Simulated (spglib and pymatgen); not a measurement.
Space group Pmmn, origin choice 1 (No. 59); a = 5.4340 Å, b = 6.1330 Å, c = 4.7015 Å, α = 90.00°, β = 90.00°, γ = 90.00°

```json
[
 {"atom": "Be", "site": "4e", "symmetry": "m..", "x": "0.5000", "y": "0.2033", "z": "0.1836"},
 {"atom": "B", "site": "2b", "symmetry": "mm2", "x": "0.0000", "y": "0.5000", "z": "0.4786"},
 {"atom": "B", "site": "4f", "symmetry": ".m.", "x": "0.2483", "y": "0.0000", "z": "0.0082"},
 {"atom": "B", "site": "2a", "symmetry": "mm2", "x": "0.0000", "y": "0.0000", "z": "0.4993"},
 {"atom": "C", "site": "4f", "symmetry": ".m.", "x": "0.2568", "y": "0.0000", "z": "0.3398"},
 {"atom": "C", "site": "2a", "symmetry": "mm2", "x": "0.0000", "y": "0.0000", "z": "0.8340"},
 {"atom": "C", "site": "2b", "symmetry": "mm2", "x": "0.0000", "y": "0.5000", "z": "0.1447"}
]
```

The cell is strained by +3 % along [110]; perpendicular directions and fractional coordinates are kept.

### Question
Which space group has the crystal after this change?

### Answer
Monoclinic, point group 2/m (order 4, from 8), Pearson symbol mP20. Geometry alone; nothing is said of energy. Sites in one of the equivalent settings:

Space group P2/c (No. 13); a = 5.5063 Å, b = 4.7015 Å, c = 8.1976 Å, α = γ = 90.00°, β = 130.49°

```
atom  site  symmetry       x       y       z
----  ----  --------  ------  ------  ------
Be      4g         1  0.2967  0.1836  0.0467
B       2f         2  0.5000  0.5214  0.2500
B       4g         1  0.2483  0.0082  0.2500
B       2e         2  0.0000  0.4993  0.2500
C       4g         1  0.2568  0.3398  0.2500
C       2e         2  0.0000  0.1660  0.7500
C       2f         2  0.5000  0.1447  0.7500
```

The structure is the DFT-relaxed one (GGA, GGA+U or r2SCAN) of Materials Project entry mp-569299. (spglib and pymatgen; tolerance 0.01 Å.)
